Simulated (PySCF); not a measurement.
Gas-phase reaction: 2 Ge2H6 + 2 Cl2 = 3 GeH4 + GeCl4

Computed with PySCF and rigid-rotor harmonic-oscillator thermochemistry at 1 bar. † marks an energy on the PBE0/def2-TZVP geometry and frequencies; other levels use their own. 6-31G* has spherical d functions here. All species are closed-shell singlets. Ge: all electrons, no relativistic terms.

PBE/def2-TZVP† gives ΔH°(298 K) = -512 kJ.

Task: What do HF/6-31G*, PBE0/def2-TZVP, ωB97X-V/def2-TZVP† give?

Result: HF/6-31G*: -615 kJ; PBE0/def2-TZVP: -541 kJ; ωB97X-V/def2-TZVP†: -565 kJ. For scale, ΔH°(298 K) is -512 kJ at this level, -560 kJ at ωB97M-V/def2-TZVP†, and runs from -639 to -509 kJ over the 19 levels computed.
